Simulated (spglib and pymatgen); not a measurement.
The cell below is in an arbitrary setting: basis, origin, orientation and order of atoms are not standard.

```cif
data_Mo4S6Se2
_chemical_formula_sum 'Mo4 S6 Se2'
_space_group_name_H-M_alt 'P 1'
_space_group_IT_number 1
_cell_length_a 3.21731
_cell_length_b 35.05593
_cell_length_c 35.05593
_cell_angle_alpha 170.883
_cell_angle_beta 84.734
_cell_angle_gamma 87.370
loop_
_space_group_symop_operation_xyz
  'x, y, z'
loop_
_atom_site_label
_atom_site_type_symbol
_atom_site_fract_x
_atom_site_fract_y
_atom_site_fract_z
_atom_site_occupancy
Mo1 Mo 0.97267 0.30182 0.26693 1
Mo2 Mo 0.78607 0.96849 0.12020 1
Mo3 Mo 0.59877 0.30182 0.64083 1
Mo4 Mo 0.16047 0.96849 0.74580 1
S1 S 0.01677 0.96849 0.88950 1
S2 S 0.64297 0.96849 0.26330 1
S3 S 0.92847 0.96849 0.97780 1
S4 S 0.74187 0.30182 0.49773 1
S5 S 0.55467 0.96849 0.35160 1
S6 S 0.83027 0.30182 0.40933 1
Se1 Se 0.11207 0.30182 0.12753 1
Se2 Se 0.20887 0.30182 0.03073 1
```

Find the space group, the conventional cell and the occupied Wyckoff positions.

Trigonal, point group 3m, Pearson symbol hP12; the primitive cell holds 12 atoms. Sites, in one of the equivalent choices of origin:

Space group P3m1 (No. 156); a = b = 3.2173 Å, c = 34.9080 Å, α = β = 90.00°, γ = 120.00°

```csv
atom,site,symmetry,x,y,z
Mo,1a,3m.,0.0000,0.0000,0.0950
Mo,1a,3m.,0.0000,0.0000,0.4689
Mo,1b,3m.,0.3333,0.6667,0.2823
Mo,1b,3m.,0.3333,0.6667,0.6567
Se,1a,3m.,0.0000,0.0000,0.7051
Se,1a,3m.,0.0000,0.0000,0.6083
S,1a,3m.,0.0000,0.0000,0.3265
S,1b,3m.,0.3333,0.6667,0.0509
S,1b,3m.,0.3333,0.6667,0.4247
S,1b,3m.,0.3333,0.6667,0.1392
S,1b,3m.,0.3333,0.6667,0.5130
S,1a,3m.,0.0000,0.0000,0.2381
```

Coordinates from mp-1027890 of the Materials Project (computed, not measured). (spglib and pymatgen; tolerance 0.01 Å.)
